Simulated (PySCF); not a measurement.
Gas-phase reaction: Al(OH)3 + 3 AlH ⇌ 4 Al + 3 H2O

Energies from PySCF, thermal terms from the rigid-rotor harmonic-oscillator model, ideal gas at 1 bar. † marks an energy on the PBE0/def2-TZVP geometry and frequencies; other levels use their own. CCSD(T) freezes the core. 6-31G* has spherical d functions here. Open shells (unrestricted): Al (multiplicity 2, electronic degeneracy 6); the rest are closed-shell singlets. Spin-orbit splitting is ignored; it lowers the true energy and changes the entropy of Al. Al(OH)3: computed as isolated molecules; such fragments, hydroxides, amides, oligomers or adducts are transient or little studied in the gas. CCSD(T) isn't extrapolated to the basis-set limit; its ΔH°(298 K) is 815.5 kJ in def2-SVP and 827.8 kJ in def2-TZVPP. The harmonic model lacks anharmonicity and excited electronic states, which grow with temperature; levels with a mode under 35 cm⁻¹ are left out.

```csv
level,"ΔE electronic, kJ","ΔH°(298 K), kJ","ΔS°(298 K), J/K","ΔG°(1200 K), kJ"
CCSD(T)/def2-SVP†,774,815,358,398
HF/6-31G*,651,696,361,274
HF/def2-TZVP†,654,695,358,278
PBE/def2-SVP,791,831,355,418
PBE0/def2-SVP†,776,817,358,400
```
ΔH° is lowest at HF/def2-TZVP† and highest at PBE/def2-SVP. No reference value is set beside these.
